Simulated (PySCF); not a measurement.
**From computed data to an observable: oscillator strength and radiative lifetime**

p-xylylene (C₈H₈), SMILES C=c1ccc(=C)cc1.

Geometry: B3LYP-D3(BJ)/def2-SVP.

TDA-PBE/def2-SVPD (PySCF 2.14.0) puts the first singlet state with f over 0.02 at 4.62 eV (vertical), with the transition dipole (0.000, 0.000, 2.817) in atomic units.

Task: Find the oscillator strength, the wavelength and the radiative lifetime that this transition would have in vacuum if emission retraced absorption.

Result: 
|μ|² = 7.9355 au, so |μ| = 7.16 D. ΔE = 4.62/27.211 = 0.1698 hartree. f = (2/3) ΔE |μ|² = 0.898 (the program prints 0.898).
λ = 1239.84/4.62 = 268 nm; ν = 37263 cm⁻¹.
Einstein's coefficient A = 0.6670 ν² f s⁻¹ (ν in cm⁻¹) = 8.3e8 s⁻¹, so τ = 1/A = 1.2 ns. This state is S3; the lower singlets have f = 0.000, 0.000. The figure is the radiative limit of this one transition; relaxation, internal conversion, crossing to triplets and a medium change what is measured.
